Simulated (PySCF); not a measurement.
Gas-phase reaction: 2 SiO(OH)2 + SiF2(OH)2 ⇌ SiOF2 + Si2O(OH)6

Computed with PySCF (xtb for GFN2) and rigid-rotor harmonic-oscillator thermochemistry at 1 bar. † marks an energy on the PBE0/def2-TZVP geometry and frequencies; other levels use their own. CCSD(T) freezes the core. 6-31G* has spherical d functions here. All species are closed-shell singlets. B3LYP is the form with VWN-RPA correlation. No R ln 2 is added for the mirror-image form of SiF2(OH)2, Si2O(OH)6. SiO(OH)2, SiF2(OH)2, SiOF2, Si2O(OH)6: computed as isolated molecules; such fragments, hydroxides, amides, oligomers or adducts are transient or little studied in the gas. CCSD(T) isn't extrapolated to the basis-set limit. The harmonic model lacks anharmonicity and excited electronic states, which grow with temperature; levels with a mode under 35 cm⁻¹ are left out. Internal rotation in SiO(OH)2, SiF2(OH)2, Si2O(OH)6 is treated as a harmonic vibration of one conformer, which makes the entropy rough.

ΔH° and ΔS° at 298 K: B3LYP/6-31G* -262 kJ, -193 J/K; B3LYP/def2-TZVP† -238 kJ, -180 J/K; CCSD(T)/def2-SVP† -278 kJ, -180 J/K; GFN2-xTB -146 kJ, -175 J/K; HF/def2-TZVP† -274 kJ, -180 J/K.

### Question
With the heat capacities included, give log10 K (1 bar) at 500, 600, 1200, 2000, 2500 K from B3LYP/6-31G*, B3LYP/def2-TZVP†, CCSD(T)/def2-SVP†, GFN2-xTB, HF/def2-TZVP†.

### Answer
```
T (K)  B3LYP/6-31G*  B3LYP/def2-TZVP†  CCSD(T)/def2-SVP†  GFN2-xTB  HF/def2-TZVP†
-----  ------------  ----------------  -----------------  --------  -------------
500            17.4              15.5               19.7       6.2           19.3
600            12.8              11.5               14.9       3.7           14.6
1200            1.7               1.4                3.2      -2.3            3.0
2000           -2.5              -2.4               -1.4      -4.5           -1.5
2500           -3.8              -3.5               -2.7      -5.1           -2.7
```
